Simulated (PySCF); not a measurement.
Gas-phase reaction: 2 BH3 + 3 C6H6 ⇌ 2 B(CH3)3 + 3 C4H2

Computed with PySCF and rigid-rotor harmonic-oscillator thermochemistry at 1 bar. † marks an energy on the PBE0/def2-TZVP geometry and frequencies; other levels use their own. MP2 freezes the core. 6-31G* has spherical d functions here. All species are closed-shell singlets. B3LYP is the form with VWN-RPA correlation. MP2 isn't extrapolated to the basis-set limit.

| level | ΔH°(298 K), kJ |
|---|---|
| B3LYP/6-31G* | … |
| BLYP/def2-TZVP† | 622 |
| HF/6-31G* | … |
| HF/def2-TZVP† | 744 |
| M06-2X/def2-TZVP† | 712 |
| MP2/def2-SVP† | … |
| MP2/def2-TZVPP† | 731 |
| PBE0/def2-TZVP | … |
| ωB97X-V/def2-TZVP† | 779 |

Q: What belongs in the gaps?

A: 
- B3LYP/6-31G*, ΔH°(298 K), kJ: 788
- HF/6-31G*, ΔH°(298 K), kJ: 798
- MP2/def2-SVP†, ΔH°(298 K), kJ: 754
- PBE0/def2-TZVP, ΔH°(298 K), kJ: 779
